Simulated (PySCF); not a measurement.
Gas-phase reaction: 2 InF + InI₃ ⇌ 3 InI + 2 F

Energies from PySCF, thermal terms from the rigid-rotor harmonic-oscillator model, ideal gas at 1 bar. † marks an energy on the PBE0/def2-TZVP geometry and frequencies; other levels use their own. MP2 and CCSD(T) freeze the core. Open shells (unrestricted): F (multiplicity 2, electronic degeneracy 6); the rest are closed-shell singlets. Spin-orbit splitting is ignored; it lowers the true energy and changes the entropy of F. I, In: scalar-relativistic def2 core potential, no spin-orbit coupling. MP2 isn't extrapolated to the basis-set limit; its ΔH°(298 K) is 751.0 kJ in def2-SVP and 789.8 kJ in def2-TZVPP. CCSD(T) isn't extrapolated to the basis-set limit; its ΔH°(298 K) is 681.6 kJ in def2-SVP and 734.3 kJ in def2-TZVPP. The harmonic model lacks anharmonicity and excited electronic states, which grow with temperature; levels with a mode under 35 cm⁻¹ are left out. Soft modes under 120 cm⁻¹ make the harmonic entropy rough for InI₃.

| level | ΔE electronic, kJ | ΔH°(298 K), kJ | ΔS°(298 K), J/K | ΔG°(1400 K), kJ |
|---|---|---|---|---|
| BLYP/def2-TZVP† | 739 | 735 | 252 | 383 |
| CCSD(T)/def2-SVP† | 685 | 682 | 252 | 329 |
| CCSD(T)/def2-TZVPP† | 738 | 734 | 252 | 382 |
| HF/def2-TZVP† | 466 | 463 | 252 | 110 |
| M06-2X/def2-TZVP† | 758 | 754 | 252 | 402 |
| MP2/def2-SVP† | 755 | 751 | 252 | 399 |
| MP2/def2-TZVPP† | 794 | 790 | 252 | 438 |
| PBE/def2-TZVP† | 777 | 773 | 252 | 421 |
| PBE0/def2-SVP† | 694 | 690 | 252 | 338 |
| PBE0/def2-TZVP | 728 | 724 | 252 | 372 |
ΔH° is lowest at HF/def2-TZVP† and highest at MP2/def2-TZVPP†. No reference value is set beside these.
